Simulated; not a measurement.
A set of related cells and their work function (top / bottom face where they differ).

Cell A: a slab of TiN (rock salt, Fm-3m) cut along (100), 8 atoms, square cell of 3.00 Å (9.0 Å²), symmetry P4/nmm, 6.5 Å thick under 16 Å of vacuum, in-plane vectors held at the crystal's; planes from bottom to top: TiN × 4; all atoms within 0.5 Å of the crystal's sites, so no reconstruction; partly filled levels (a metallic host or states in the gap) with PBE; spin state with PBE: run without spin, k-point mesh 10×10×1.
```yaml
crystal:
  lattice:
    - [3.00310, 0.00000, 0.00000]
    - [0.00000, 3.00310, 0.00000]
    - [0.00000, 0.00000, 22.37055]
  atoms:
    - { symbol: Ti, position: [0.00000, 0.00000, 0.36309] }
    - { symbol: N, position: [0.50000, 0.50000, 0.35565] }
    - { symbol: Ti, position: [0.50000, 0.50000, 0.45386] }
    - { symbol: N, position: [0.00000, 0.00000, 0.45153] }
    - { symbol: Ti, position: [0.00000, 0.00000, 0.54614] }
    - { symbol: N, position: [0.50000, 0.50000, 0.54847] }
    - { symbol: Ti, position: [0.50000, 0.50000, 0.63691] }
    - { symbol: N, position: [0.00000, 0.00000, 0.64435] }
```

Cell B: a slab of composition Ag48, 48 atoms, rectangular cell of 6.00 × 15.00 Å (89.9 Å²), symmetry C2/m, 7.1 Å thick under 16 Å of vacuum, in-plane vectors held at the given values, so it may be strained; planes from bottom to top: Ag12 × 4; a model cell; spin state with PBE: run without spin, k-point mesh 4×2×1.
```
CELL_PARAMETERS angstrom
      5.99803     0.00000     0.00000
      0.00000    14.99508     0.00000
      0.00000     0.00000    23.10896
ATOMIC_POSITIONS crystal
  Ag 0.83333 0.33294 0.34671
  Ag 0.58333 0.27822 0.44965
  Ag 0.58333 0.38845 0.55035
  Ag 0.83333 0.33372 0.65329
  Ag 0.58333 0.16628 0.34671
  Ag 0.33333 0.11155 0.44965
  Ag 0.33333 0.22178 0.55035
  Ag 0.58333 0.16706 0.65329
  Ag 0.83333 0.66628 0.34671
  Ag 0.58333 0.61155 0.44965
  Ag 0.58333 0.72178 0.55035
  Ag 0.83333 0.66706 0.65329
  Ag 0.58333 0.49961 0.34671
  Ag 0.33333 0.44488 0.44965
  Ag 0.33333 0.55512 0.55035
  Ag 0.58333 0.50039 0.65329
  Ag 0.33333 0.33294 0.34671
  Ag 0.08333 0.27822 0.44965
  Ag 0.08333 0.38845 0.55035
  Ag 0.33333 0.33372 0.65329
  Ag 0.08333 0.16628 0.34671
  Ag 0.83333 0.11155 0.44965
  Ag 0.83333 0.22178 0.55035
  Ag 0.08333 0.16706 0.65329
  Ag 0.83333 0.99961 0.34671
  Ag 0.58333 0.94488 0.44965
  Ag 0.58333 0.05512 0.55035
  Ag 0.83333 0.00039 0.65329
  Ag 0.58333 0.83294 0.34671
  Ag 0.33333 0.77822 0.44965
  Ag 0.33333 0.88845 0.55035
  Ag 0.58333 0.83372 0.65329
  Ag 0.33333 0.66628 0.34671
  Ag 0.08333 0.61155 0.44965
  Ag 0.08333 0.72178 0.55035
  Ag 0.33333 0.66706 0.65329
  Ag 0.08333 0.49961 0.34671
  Ag 0.83333 0.44488 0.44965
  Ag 0.83333 0.55512 0.55035
  Ag 0.08333 0.50039 0.65329
  Ag 0.33333 0.99961 0.34671
  Ag 0.08333 0.94488 0.44965
  Ag 0.08333 0.05512 0.55035
  Ag 0.33333 0.00039 0.65329
  Ag 0.08333 0.83294 0.34671
  Ag 0.83333 0.77822 0.44965
  Ag 0.83333 0.88845 0.55035
  Ag 0.08333 0.83372 0.65329
```

Computed with an electronic-structure code (plane waves, PAW), the program's default PAW set, cutoff 420 eV. The structures are at rest with PBE, within the held lattices. Neutral cells; Fermi-Dirac smearing of at most 0.05 eV in the solids, energies taken to zero width. Larger cells are relaxed from a start prepared with the learned potential CHGNet, on a coarser mesh till forces fall under 0.03 eV/Å, which some starts already meet. The structures are the rest points that the relaxations reached, not proven lowest. No correction for cell size. The runs are scalar-relativistic, without spin-orbit coupling. A dispersion term ran beside these levels; it doesn't touch the electrons. Vacuum level less Fermi level; the slabs are metallic.

Problem. What does PBE give for the work function (top / bottom face where they differ) of each cell (eV)?

Solution. 
```tsv
system	PBE
A	2.78
B	4.47
```

With PBE the top face's value of B exceeds that of A by 1.69 eV.

The program is a first-principles code.
